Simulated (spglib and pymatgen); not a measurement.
Space group Cmmm (No. 65); a = 4.0388 Å, b = 15.4274 Å, c = 4.6643 Å, α = 90.00°, β = 90.00°, γ = 90.00°

```
atom  site  symmetry       x       y       z
----  ----  --------  ------  ------  ------
Sr      4j       m2m  0.5000  0.1317  0.5000
Ge      4i       m2m  0.0000  0.2016  0.0000
Pb      2a       mmm  0.0000  0.0000  0.0000
```

Question: Generate every atomic position in the conventional cell.

Answer: 10 atoms, in fractional coordinates:

| atom | x | y | z |
|---|---|---|---|
| Sr | 0.0000 | 0.3683 | 0.5000 |
| Sr | 0.0000 | 0.6317 | 0.5000 |
| Sr | 0.5000 | 0.1317 | 0.5000 |
| Sr | 0.5000 | 0.8683 | 0.5000 |
| Ge | 0.0000 | 0.2016 | 0.0000 |
| Ge | 0.0000 | 0.7984 | 0.0000 |
| Ge | 0.5000 | 0.2984 | 0.0000 |
| Ge | 0.5000 | 0.7016 | 0.0000 |
| Pb | 0.0000 | 0.0000 | 0.0000 |
| Pb | 0.5000 | 0.5000 | 0.0000 |

The structure is the DFT-relaxed one (GGA, GGA+U or r2SCAN) of Materials Project entry mp-1068167. Worked out with spglib and pymatgen to 0.01 Å.
